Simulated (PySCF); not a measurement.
Gas-phase reaction: SnH2Cl2 + 4 H + SnF4 → 2 SnH3Cl + 4 F

Method: PySCF energies plus ideal-gas RRHO corrections (1 bar). † marks an energy on the PBE0/def2-TZVP geometry and frequencies. CCSD(T) freezes the core. Open shells (unrestricted): H (multiplicity 2), F (multiplicity 2); the rest are closed-shell singlets. Spin-orbit splitting is ignored; it lowers the true energy and changes the entropy of F. B3LYP is the form with VWN-RPA correlation. Sn: scalar-relativistic def2 core potential, no spin-orbit coupling. SnH2Cl2, SnH3Cl: computed as isolated molecules; such fragments, hydroxides, amides, oligomers or adducts are transient or little studied in the gas. CCSD(T) isn't extrapolated to the basis-set limit.

```tsv
level	ΔH°(298 K), kJ
B3LYP/def2-TZVP†	621
CCSD(T)/def2-SVP†	553
CCSD(T)/def2-TZVPP†	___
PBE0/def2-QZVP†	659
ωB97M-V/def2-TZVP†	___
```

Question: Complete the blanks.

Answer: 
- CCSD(T)/def2-TZVPP†, ΔH°(298 K), kJ: 615
- ωB97M-V/def2-TZVP†, ΔH°(298 K), kJ: 654
